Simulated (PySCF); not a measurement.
Gas-phase reaction: CH₃ + 5 CH₃SiH = 3 (CH₃)₂Si + Si₂H₅

Energies from PySCF, thermal terms from the rigid-rotor harmonic-oscillator model, ideal gas at 1 bar. † marks an energy on the PBE0/def2-TZVP geometry and frequencies; other levels use their own. MP2 and CCSD(T) freeze the core. 6-31G* has spherical d functions here. Open shells (unrestricted): CH₃ (multiplicity 2), Si₂H₅ (multiplicity 2); the rest are closed-shell singlets. B3LYP is the form with VWN-RPA correlation. CH₃SiH, (CH₃)₂Si, Si₂H₅: computed as isolated molecules; such fragments, hydroxides, amides, oligomers or adducts are transient or little studied in the gas. MP2 isn't extrapolated to the basis-set limit. CCSD(T) isn't extrapolated to the basis-set limit.

| level | ΔH°(298 K), kJ |
|---|---|
| B3LYP/6-31G* | -495 |
| B3LYP/def2-TZVP† | -491 |
| CCSD(T)/def2-SVP† | [?] |
| CCSD(T)/def2-TZVPP† | -514 |
| M06-2X/def2-TZVP† | -528 |
| MP2/def2-SVP† | [?] |
| PBE/def2-SVP | [?] |
| PBE/def2-TZVP† | -542 |
| r2SCAN/def2-TZVP† | -566 |
| ωB97M-V/def2-TZVP† | -514 |
| ωB97X-V/def2-TZVP† | [?] |

Task: Some entries are withheld; supply them.

Result: 
- CCSD(T)/def2-SVP†, ΔH°(298 K), kJ: -492
- MP2/def2-SVP†, ΔH°(298 K), kJ: -536
- PBE/def2-SVP, ΔH°(298 K), kJ: -548
- ωB97X-V/def2-TZVP†, ΔH°(298 K), kJ: -546
